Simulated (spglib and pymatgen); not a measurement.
OsRu: a form to analyse

An unreduced description of a crystal follows.

```
OsRu
1.0
    2.72701     0.00000     0.00000
   -1.36351     2.36166     0.00000
    1.36351     2.36166     4.30032
Os Ru
1 1
Direct
  0.17943   0.32372   0.50981
  0.34610   0.15706   0.00981
```

Q: Determine the space group and list the independent atoms.

A: Hexagonal, point group -6m2, Pearson symbol hP2; the primitive cell holds 2 atoms. Sites, in one of the equivalent choices of origin:

Space group P-6m2 (No. 187); a = 2.7270 Å, b = 2.7270 Å, c = 4.3003 Å, α = 90.00°, β = 90.00°, γ = 120.00°

| atom | site | symmetry | x | y | z |
|---|---|---|---|---|---|
| Ru | 1a | -6m2 | 0.0000 | 0.0000 | 0.0000 |
| Os | 1d | -6m2 | 0.3333 | 0.6667 | 0.5000 |

Structure: Materials Project mp-1220023, relaxed with DFT. By spglib and pymatgen, symprec 0.01 Å.
